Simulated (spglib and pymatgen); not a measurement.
Space group P6/mmm (No. 191); a = 5.413 Å, b = 5.413 Å, c = 3.141 Å, α = 90.00°, β = 90.00°, γ = 120.00°

```json
[
 {"atom": "Tm", "site": "1b", "symmetry": "6/mmm", "x": "0.0000", "y": "0.0000", "z": "0.5000"},
 {"atom": "B", "site": "2d", "symmetry": "-6m2", "x": "0.3333", "y": "0.6667", "z": "0.5000"},
 {"atom": "Ir", "site": "3f", "symmetry": "mmm", "x": "0.0000", "y": "0.5000", "z": "0.0000"}
]
```

Task: Describe the stacking of atomic layers parallel to (101) and the surface mesh of an ideal cut.

Result: Surface mesh 5.413 Å × 6.259 Å, angle 115.6°, area 30.55 Å². The stacking repeats (up to a lateral shift) every 2.609 Å. Layers (atoms within 0.1 Å grouped), per mesh:

```
layer  height (Å)   atoms  gap to next (Å)
-----  ----------  ------  ---------------
1            0.00  Ir2 Tm             0.87
2            0.87       B             0.43
3            1.30      Ir             0.43
4            1.74       B             0.87
```

Coordinates from mp-1077393 of the Materials Project (computed, not measured). Worked out with spglib and pymatgen to 0.01 Å.
